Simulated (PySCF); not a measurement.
C4H9O, SMILES C(CO)C[CH2], multiplicity 2. The structure is a stationary point at PBE-D3(BJ)/def2-SVP. The isomer is the one that the SMILES or the coordinates give; other isomers of the formula were not compared. The values are those of a single conformer.

Computed with PBE-D3(BJ)/def2-SVP run with PySCF.

Harmonic wavenumbers (cm⁻¹): 107, 138, 148, 244, 317, 355, 461, 503, 763, 788, 877, 932, 1010, 1063, 1088, 1094, 1140, 1173, 1257, 1271, 1308, 1346, 1365, 1380, 1393, 1417, 1440, 2865, 2890, 2942, 2972, 2997, 3022, 3072, 3185, 3698. Rotational constants (GHz): 12.67, 2.391, 2.222; symmetry number 1.

Problem. Work out the zero-point energy and the ideal-gas rigid-rotor harmonic-oscillator thermochemistry at 298.15 K and 1 atm.

Solution. ZPE = ½ Σ hcν = ½ × 52021 cm⁻¹ = 74.37 kcal/mol. H − E(el) = 79.42 kcal/mol. Entropy in cal/(mol K): translation 38.78, rotation 25.97, vibration 15.83, spin 1.38, total 81.97. G − E(el) = 54.98 kcal/mol. Cp = 26.51 cal/(mol K). Modes under 150 cm⁻¹ make the vibrational entropy uncertain.
